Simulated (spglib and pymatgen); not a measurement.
Sc2Al3Mo4C3 structure problem

```
CELL_PARAMETERS angstrom
      4.71746    -2.69868     0.00000
      4.71746     2.69868     0.00000
      0.00000     0.00000    13.54779
ATOMIC_POSITIONS crystal
  Sc 0.83742 0.16258 0.60977
  Sc 0.16258 0.83742 0.39023
  Sc 0.16258 0.83742 0.10977
  Sc 0.83742 0.16258 0.89023
  Al 0.30999 0.69001 0.75000
  Al 0.69001 0.30999 0.25000
  Al 0.33998 0.17550 0.75000
  Al 0.66002 0.82450 0.25000
  Al 0.17550 0.33998 0.25000
  Al 0.82450 0.66002 0.75000
  Mo 0.83333 0.48995 0.07898
  Mo 0.16667 0.51005 0.92102
  Mo 0.16667 0.51005 0.57898
  Mo 0.83333 0.48995 0.42102
  Mo 0.48995 0.83333 0.92102
  Mo 0.51005 0.16667 0.07898
  Mo 0.51005 0.16667 0.42102
  Mo 0.48995 0.83333 0.57898
  C  0.83276 0.83276 0.50000
  C  0.16724 0.16724 0.50000
  C  0.16724 0.16724 0.00000
  C  0.83276 0.83276 0.00000
  C  0.50000 0.50000 0.50000
  C  0.50000 0.50000 0.00000
```

**Question.** Compute the reciprocal basis b1, b2, b3 (a_i·b_j = 2π δ_ij).

**Answer.** rows in 1/Å:
```
 0.6660  -1.1641   0.0000
 0.6660   1.1641   0.0000
 0.0000   0.0000   0.4638
```

Zone volume 0.7191 Å⁻³.

**Question.** How many irreducible k-points remain of a Γ-centred 5×5×2 mesh, with time reversal?

**Answer.** 18 of 50.

The structure is the DFT-relaxed one (GGA, GGA+U or r2SCAN) of Materials Project entry mp-2646988. Analysis: spglib and pymatgen, 0.01 Å.
